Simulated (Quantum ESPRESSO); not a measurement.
Converging the SCF threshold: CsCl (P4mm, 2 atoms in the cell)

```xyz
2
Lattice="4.1406 0.0000 0.0000 0.0000 4.1406 0.0000 0.0000 0.0000 4.1406" Properties=species:S:1:pos:R:3 pbc="T T T"
Cs     0.0000     0.0000     0.0500
Cl     2.0703     2.0703     2.0703
```

Level of theory: PBE, GBRV 1.5 ultrasoft (PBE) pseudopotentials (plane waves; Quantum ESPRESSO).

Base settings: ecutwfc = 40 Ry; ecutrho = 200 Ry; occupations = smearing; smearing = fd; degauss = 0.00147 Ry; potentials = {Cs: cs_pbe_v1.uspp.F.UPF, Cl: cl_pbe_v1.4.uspp.F.UPF}; K_POINTS = automatic 6 6 6 0 0 0; conv_thr = 1e-08 Ry; mixing_beta = 0.3.

The mesh stays at the base's, so the ladder's end is converged at best in this setting alone.

Only quantities that move along the ladder and can be compared are tabulated.

The count of work is k-points × plane waves × bands × iterations; it is no time. 

The starting cell has typed, rounded lattice constants, without a prior relaxation at this level. Its lattice was rescaled by up to half a per cent. One atom was moved a little off its site on purpose.

```tsv
conv_thr	free energy less the last step's (meV/atom)	pressure (GPa)	gap on the mesh (eV)	count of work / last
0.0073 Ry	1.24	-0.34	5.142	0.19
0.00073 Ry	0.48	1.38	5.240	0.25
7.3e-05 Ry	0.02	0.78	5.221	0.38
7.3e-06 Ry	0.02	0.78	5.221	0.38
7.3e-07 Ry	0.00	0.71	5.215	0.50
7.3e-08 Ry	0.00	0.71	5.215	0.50
1e-08 Ry	0.00	0.71	5.215	0.56
7.3e-09 Ry	0.00	0.71	5.215	0.56
7.3e-10 Ry	0.00	0.72	5.215	0.62
7.3e-12 Ry	0.00	0.72	5.215	0.81
7.3e-14 Ry	0.00	0.72	5.215	1.0
```

Coarsest conv_thr that holds the gap on the mesh within 0.02 eV of the last step, with all finer ones: 7.3e-05 Ry, at 0.38 of the last step's count of work; the step before is off by 0.025 eV.

Coarsest conv_thr that holds the free energy within 1 meV/atom of the last step, with all finer ones: 0.00073 Ry, at 0.25 of the last step's count of work; the step before is off by 1.2 meV/atom.

Coarsest conv_thr that holds the pressure within 0.2 GPa of the last step, with all finer ones: 7.3e-05 Ry, at 0.38 of the last step's count of work; the step before is off by 0.66 GPa.
